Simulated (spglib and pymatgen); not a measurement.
An unreduced description of a crystal follows.

```
RbSmS2
1.0
   -2.07941    -1.20055    15.34041
    2.07941    -3.60164     0.00000
    2.07941    -1.20055    15.34041
Rb S Sm
2 4 2
Direct
  0.30376   0.40148   0.64894
  0.80376   0.90148   0.64894
  0.18777   0.51747   0.41696
  0.91975   0.78549   0.88092
  0.41975   0.28549   0.88092
  0.68777   0.01747   0.41696
  0.05376   0.65148   0.14894
  0.55376   0.15148   0.14894
```

**Question.** What is the symmetry of this crystal? Give space group, standard cell and sites.

**Answer.** Trigonal, point group -3m, Pearson symbol hR4; the primitive cell holds 4 atoms. Sites, in one of the equivalent choices of origin:

Space group R-3m, hexagonal axes (No. 166); a = 4.159 Å, b = 4.159 Å, c = 23.011 Å, α = 90.00°, β = 90.00°, γ = 120.00°

| atom | site | symmetry | x | y | z |
|---|---|---|---|---|---|
| Rb | 3a | -3m | 0.0000 | 0.0000 | 0.0000 |
| Sm | 3b | -3m | 0.0000 | 0.0000 | 0.5000 |
| S | 6c | 3m | 0.0000 | 0.0000 | 0.2320 |

The structure is the DFT-relaxed one (GGA, GGA+U or r2SCAN) of Materials Project entry mp-9364. Worked out with spglib and pymatgen to 0.01 Å.
